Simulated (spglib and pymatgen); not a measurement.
# Ti$_{3}$O$_{5}$ in C2/m

Space group C2/m (No. 12); a = 9.726 Å, b = 3.837 Å, c = 9.314 Å, α = γ = 90.00°, β = 91.16°

```tsv
atom	site	symmetry	x	y	z
Ti	4i	m	0.0563	0.0000	0.3609
Ti	4i	m	0.1306	0.0000	0.0445
Ti	4i	m	0.2208	0.0000	0.7368
O	4i	m	0.0874	0.5000	0.3405
O	4i	m	0.1736	0.5000	0.0551
O	4i	m	0.1293	0.0000	0.5574
O	4i	m	0.2418	0.0000	0.2436
O	4i	m	0.0430	0.0000	0.8465
```

Q: How many optical modes are there at Γ, of which symmetry, and which show in IR and Raman spectra?

A: Point group 2/m, 16 atoms in the primitive cell, 48 modes. Γ = 16Ag + 8Bg + 8Au + 16Bu. Acoustic: Au + 2Bu. IR active: 7Au + 14Bu. Raman active: 16Ag + 8Bg. Silent: none. (Labels as in phonopy's character tables, standard setting.)

The structure is the DFT-relaxed one (GGA, GGA+U or r2SCAN) of Materials Project entry mp-1147. Analysis: spglib and pymatgen, 0.01 Å.
